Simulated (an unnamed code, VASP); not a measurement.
# ZnS (Sphalerite): VASP beside the unnamed code, part 3 of 3

Wanted: the spread between two codes on one cell, functional and k mesh.  The cell comes out of the VASP series on this material, whose earlier steps may have relaxed, scaled or displaced it; both programs get it as it stands.

VASP 6.6.1 and the unnamed code.

So far. Step 4 (Side by side): The walks stopped with -0.02 GPa left in the unnamed code and -0.02 GPa in VASP; each walk ends within a tolerance, so the volume difference is uncertain by about these residues over the bulk modulus, most in soft cells.

## (5) VASP: relaxation of cell and atoms, BLYP

Level of this step: BLYP; plane waves and PAW (Zn, S) (VASP).

The relaxed volume is the usual yardstick between codes: its relative difference is about their pressure difference at one cell divided by the bulk modulus. The cell compared in this pair holds 42.54 Å³, against 38.69 Å³ for the pair before.

INCAR reads:

```
SYSTEM = ZnS
PREC = Accurate
ENCUT = 450
EDIFF = 1E-06
NELM = 100
ISMEAR = 0
SIGMA = 0.03
LREAL = .FALSE.
ALGO = Normal
GGA = B5
ALDAX = 1
AGGAX = 1
AGGAC = 1
ALDAC = 0
NBANDS = 15
LORBIT = 11
LWAVE = .FALSE.
LCHARG = .FALSE.
KPAR = 8
IBRION = 2
NSW = 50
ISIF = 3
EDIFFG = -0.006
```

POSCAR reads:

```
ZnS
1.0
    0.0000000000      2.7706322570      2.7706322570
    2.7706322570      0.0000000000      2.7706322570
    2.7706322570      2.7706322570      0.0000000000
Zn S
1 1
Direct
    0.0000000000      0.0000000000      0.0000000000
    0.7500000000      0.7500000000      0.7500000000
```

KPOINTS reads:

```
Automatic mesh
0
Gamma
8 8 8
0 0 0
```

The projector-augmented-wave data sets are Zn and S (PBE family, release 64).

Run with:

```
$ mpirun -np 8 vasp_std
```

Numbers of over 12 decimals in the logs are rounded to 6 here.

What it wrote:

```text
[banner, memory and clock lines left out]
running    8 mpi-ranks, on    1 nodes
[...]
[... a notice as in an earlier step ...]

 [... a notice as in an earlier step ...]

 LDA part: xc-table for (Slater(with rela. corr.)+VWN5), standard interpolation
 POSCAR, INCAR and KPOINTS ok, starting setup
[...]
entering main loop
       N       E                     dE             d eps       ncg     rms          rms(c)
DAV:   1     0.891731138976E+02    0.89173E+02   -0.82720E+03   870   0.125E+03
DAV:   2    -0.125820573173E+00   -0.89299E+02   -0.83759E+02   982   0.255E+02
DAV:   3    -0.627830601654E+01   -0.61525E+01   -0.61300E+01  1101   0.684E+01
DAV:   4    -0.634594773291E+01   -0.67642E-01   -0.67625E-01  1010   0.765E+00
[...]
DAV:  10    -0.583122298040E+01   -0.58674E-04   -0.70935E-05  1081   0.146E-01    0.500E-02
DAV:  11    -0.583122860525E+01   -0.56248E-05   -0.29752E-05   996   0.958E-02    0.697E-03
DAV:  12    -0.583122885582E+01   -0.25057E-06   -0.12436E-06   898   0.115E-02
   1 F= -.58312289E+01 E0= -.58312289E+01  d E =-.583123E+01
[...]
N       E                     dE             d eps       ncg     rms          rms(c)
DAV:   1    -0.583144519665E+01   -0.21659E-03   -0.25401E-03  1080   0.100E+00    0.106E-01
DAV:   2    -0.583125925131E+01    0.18595E-03   -0.57485E-04  1087   0.626E-01    0.398E-02
DAV:   3    -0.583123681739E+01    0.22434E-04   -0.23301E-05   989   0.389E-02    0.179E-02
DAV:   4    -0.583123137075E+01    0.54466E-05   -0.17285E-06   945   0.221E-02    0.924E-03
DAV:   5    -0.583122981976E+01    0.15510E-05   -0.58136E-07   470   0.161E-02    0.112E-03
DAV:   6    -0.583122983914E+01   -0.19379E-07   -0.44796E-07   498   0.738E-03
   2 F= -.58312298E+01 E0= -.58312298E+01  d E =-.983320E-06
 trial-energy change:   -0.000001  1 .order   -0.000005   -0.000016    0.000006
 step:   0.7155(harm=  0.7155)  dis= 0.00000  next Energy=    -5.831235 (dE=-0.567E-05)
 reached required accuracy - stopping structural energy minimisation
```

Parts of OUTCAR (step 5):

```text
  Total       -0.0058843     -0.0058843     -0.0058843     -0.0000000     -0.0000000     -0.0000000
  in kB       -0.2213965     -0.2213965     -0.2213965     -0.0000000     -0.0000000     -0.0000000
  external PRESSURE =      -0.2213965 kB  Pullay stress =       0.0000000 kB

 POSITION                                       TOTAL-FORCE (eV/Angst)
 -----------------------------------------------------------------------------------
      2.77162      0.00000      2.77162         0.000000      0.000000      0.000000
      4.15743      4.15743      4.15743        -0.000000     -0.000000     -0.000000
 -----------------------------------------------------------------------------------
    total drift:                               -0.000001     -0.000001     -0.000001

  FREE ENERGIE OF THE ION-ELECTRON SYSTEM (eV)
  ---------------------------------------------------
  free  energy   TOTEN  =        -5.8312298391 eV

  energy  without entropy=       -5.8312298391  energy(sigma->0) =       -5.83122984

[... 2 parts as in an earlier step ...]

[... 2 further parts left out ...]
[key lines of the parts left out:]
E-fermi :   1.9618
```

## (6) the unnamed code: relaxation of cell and atoms, BLYP

The same cell, functional (in two slightly different forms), mesh and smearing now go to the unnamed code, which takes its cutoff from its data sets.

The cell comes out of the VASP series on this material, whose earlier steps may have relaxed, scaled or displaced it; both programs get it as it stands.

input.yaml reads:

```yaml
crystal:
  lattice:
    - [0.0, 2.770632257, 2.770632257]
    - [2.770632257, 0.0, 2.770632257]
    - [2.770632257, 2.770632257, 0.0]
  atoms:
    - { symbol: Zn, position: [0.0, 0.0, 0.0] }
    - { symbol: S, position: [0.75, 0.75, 0.75] }
hamiltonian:
  xc: blyp
  pseudopotentials: { kind: paw }
kpoints:
  mp_grid: { grid: [8, 8, 8] }
scf:
  occupations: { method: gaussian, width: 0.03 }
relax:
  f_tol: 0.01
  max_steps: 60
  cell: { stress_tol: 0.05 }
output:
  forces: true
  stress: true
```

Run with:

```
$ dft run input.yaml --threads 4 --pin off --max-ram 9216MiB --backend cpu --events-out ev --progress --plain --runs-dir out
```

What it wrote:

```text
[...]
Crystal: 2 atoms, lattice volume = 42.537 Å³
Basis set: ecut = 420 eV, 869 PW (Γ), exchange–correlation on 54×54×54 points (8 copies of the dense FFT grid, shifted against one another)
Bands: 13, of which v1, the nominal top of the filled ones, is band 9 counted from 1 (8 counted from 0)
Symmetry: 24 space group operations
[...]
k-points: 29 of 512 (time reversal used)
[...]
0.000000       0.019590       0.000000
       -0.000000       0.000000       0.019590
  P = ⅓ Tr σ = 0.0196 GPa (0.196 kbar)
--- Relaxed structure (1 steps of the walk, 1 accepted, 1 SCFs on fresh bases) ---
[...]
cell:  # Å, volume = 42.5370 Å³
    - [0.0, 2.770632257, 2.770632257]
    - [2.770632257, 0.0, 2.770632257]
    - [2.770632257, 2.770632257, 0.0]
  atoms:
    - { symbol: Zn, position: [0.0, 0.0, 0.0] }
    - { symbol: S, position: [0.75, 0.75, 0.75] }
[key lines of the parts left out:]
SCF converged after 5 iterations
Free energy (F): -4236.852054 eV
Fermi energy:    6.079449 eV
```

Wall time 1.1 s (4 threads of Arm Neoverse V1, shared host); peak memory 0.27 GiB; 3.5 s of CPU time.

## (7) Comparison

What differs besides the data sets and the points named for the pairs above, as far as they apply: the cutoff is 420 eV in the unnamed code and 450 eV in VASP; the unnamed code makes its cores anew for this functional, VASP keeps those of its PBE data sets; VASP leaves aspherical gradient terms in its spheres out (LASPH is not set), the unnamed code keeps them; VASP's log shows a relativistic correction to its local exchange, the unnamed code's none. Total energies have different zeros and are not compared.

Both answers:

| quantity | unnamed code | VASP | difference |
| --- | --- | --- | --- |
| volume (Å³) | 42.54 | 42.58 | -0.11 % |
| edge a after relaxation, in the typed setting (Å) | 3.918 | 3.920 | -0.04 % |

The walks stopped with 0.02 GPa left in the unnamed code and -0.02 GPa in VASP; each walk ends within a tolerance, so the volume difference is uncertain by about these residues over the bulk modulus, most in soft cells.

## (8) Outcome

| Item | Value |
| --- | --- |
| difference in volume (relaxation of cell and atoms, r2SCAN with rVV10) | 0.11 % |
| difference in volume (relaxation of cell and atoms, BLYP) | -0.11 % |

**Reading.** The difference in volume is 0.11 % (relaxation of cell and atoms, r2SCAN with rVV10), within the 1.2 % picked in this series as the mark of a large difference, as far as the stopping tolerances let one tell. How closely two codes agree says nothing of how well the functional describes the real material.

[Lines on the potential files, build, host, timing and source positions are cut from VASP's logs without a mark.]

[Logs are printed without paths, hosts, clocks, repeated set-up lines and the standing remarks that a program may print on its own settings, such as how far it seeks lower states.]

[Hosts, paths, dates, database ids (printed as entryN), source tags and the programs' standing remarks are cut or masked in the printed files.]
